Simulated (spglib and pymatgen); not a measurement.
```cif
data_Er4Mg12
_chemical_formula_sum 'Er4 Mg12'
_space_group_name_H-M_alt 'Fm-3m'
_space_group_IT_number 225
_space_group_name_Hall '-F 4 2 3'
_cell_length_a 7.25095
_cell_length_b 7.25095
_cell_length_c 7.25095
_cell_angle_alpha 90.000
_cell_angle_beta 90.000
_cell_angle_gamma 90.000
loop_
_atom_site_label
_atom_site_type_symbol
_atom_site_symmetry_multiplicity
_atom_site_Wyckoff_symbol
_atom_site_fract_x
_atom_site_fract_y
_atom_site_fract_z
_atom_site_occupancy
Er1 Er 4 a 0.00000 0.00000 0.00000 1
Mg1 Mg 8 c 0.25000 0.25000 0.25000 1
Mg2 Mg 4 b 0.50000 0.50000 0.50000 1
```

Q: Compute the powder pattern for neutron radiation (λ = 1.5401 Å).

A: Simulated powder pattern, neutron, λ = 1.5401 Å (kinematic, ideal powder, no thermal factors, coherent scattering alone; the 30 strongest lines at most, above 1 %, up to 2θ = 90°):

```tsv
2θ (°)	d (Å)	I/Imax (%)	hkl
21.20	4.186	1.8	(111)
34.96	2.564	100	(220)
41.25	2.186	1.5	(311)
50.28	1.813	26	(400)
62.70	1.480	74	(422)
73.85	1.282	30	(440)
77.85	1.226	1.1	(531)
84.39	1.146	51	(620)
```

Coordinates from mp-862681 of the Materials Project (computed, not measured). (spglib and pymatgen; tolerance 0.01 Å.)
